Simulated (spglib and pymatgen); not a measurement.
Film: SmCoSi3, I4mm (No. 107), a = b = 4.0821 Å, c = 9.5384 Å, α = β = γ = 90.00°.

Substrate: Cu, Fm-3m (No. 225), a = b = c = 3.5774 Å, α = β = γ = 90.00°; face (001).

Find a small coincidence cell for low-index faces of SmCoSi3 on Cu (001), and its misfit.

This is not unique; one that fits is lattice matching after Zur and McGill, cells up to 250 Å², about 3 % in length and 1 % in angle, strain as put on the film; geometry alone, chemistry at the interface ignored.

| film face | film meshes | substrate meshes | area (Å²) | side 1 (Å) | side 2 (Å) | angle (°) | strain 1 (%) | strain 2 (%) |
|---|---|---|---|---|---|---|---|---|
| (001) | 2 | 5 | 32.0 | 5.66 | 5.66 | 90.0 | -2.0 | -2.0 |
| (100) | 4 | 24 | 153.6 | 10.43 | 15.18 | 76.0 | +0.5 | -2.2 |
| (110) | 6 | 25 | 160.0 | 5.66 | 28.28 | 90.0 | -2.0 | -1.2 |
| (101) | 5 | 16 | 102.4 | 10.12 | 11.31 | 63.4 | -2.5 | -1.2 |

Cu: The structure is the DFT-relaxed one (GGA, GGA+U or r2SCAN) of Materials Project entry mp-30.

The structure is the DFT-relaxed one (GGA, GGA+U or r2SCAN) of Materials Project entry mp-972659. By spglib and pymatgen, symprec 0.01 Å.
